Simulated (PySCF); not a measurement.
disilene cation (H₄Si₂), SMILES [SiH2]=[SiH2] (connectivity only; charge and spin as stated), charge +1, multiplicity 2. Geometry: PBE-D3(BJ)/def2-TZVP. The multiplicity is an assumed one; other spin states were not compared.

Method: PBE-D3(BJ)/def2-TZVP (PySCF 2.14.0).

Harmonic wavenumbers (cm⁻¹): 340, 345, 363, 496, 498, 579, 818, 901, 2208, 2210, 2255, 2264. Rotational constants (GHz): 75.77, 5.920, 5.491; symmetry number 4.

**Question.** Work out the zero-point energy and the ideal-gas rigid-rotor harmonic-oscillator thermochemistry at 298.15 K and 1 atm.

**Answer.** ZPE = ½ Σ hcν = ½ × 13278 cm⁻¹ = 18.98 kcal/mol. H − E(el) = 22.50 kcal/mol. Entropy in cal/(mol K): translation 38.21, rotation 19.64, vibration 5.66, spin 1.38, total 64.88. G − E(el) = 3.16 kcal/mol. Cp = 17.41 cal/(mol K).
